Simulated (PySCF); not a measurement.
Gas-phase reaction: 2 GaHCl2 = 2 GaCl + Cl2 + H2

Energies from PySCF, thermal terms from the rigid-rotor harmonic-oscillator model, ideal gas at 1 bar. † marks an energy on the PBE0/def2-TZVP geometry and frequencies. CCSD(T) freezes the core. All species are closed-shell singlets. B3LYP is the form with VWN-RPA correlation. Ga: all electrons, no relativistic terms. GaHCl2: computed as isolated molecules; such fragments, hydroxides, amides, oligomers or adducts are transient or little studied in the gas. CCSD(T) isn't extrapolated to the basis-set limit; its ΔH°(298 K) is 448.0 kJ in def2-SVP and 425.0 kJ in def2-TZVPP. The harmonic model lacks anharmonicity and excited electronic states, which grow with temperature; levels with a mode under 35 cm⁻¹ are left out.

ΔH° and ΔS° at 298 K: B3LYP/def2-TZVP† 340 kJ, 233 J/K; BLYP/def2-TZVP† 293 kJ, 233 J/K; CCSD(T)/def2-SVP† 448 kJ, 233 J/K; M06-2X/def2-TZVP† 413 kJ, 233 J/K.

With the heat capacities included, give log10 K (1 bar) at 500, 600, 1200, 1600, 2000 K from B3LYP/def2-TZVP†, BLYP/def2-TZVP†, CCSD(T)/def2-SVP†, M06-2X/def2-TZVP†.


```tsv
T (K)	B3LYP/def2-TZVP†	BLYP/def2-TZVP†	CCSD(T)/def2-SVP†	M06-2X/def2-TZVP†
500	-23.3	-18.4	-34.6	-31.0
600	-17.4	-13.3	-26.8	-23.8
1200	-2.7	-0.7	-7.4	-5.9
1600	0.9	2.4	-2.7	-1.5
2000	3.0	4.2	0.2	1.1
```
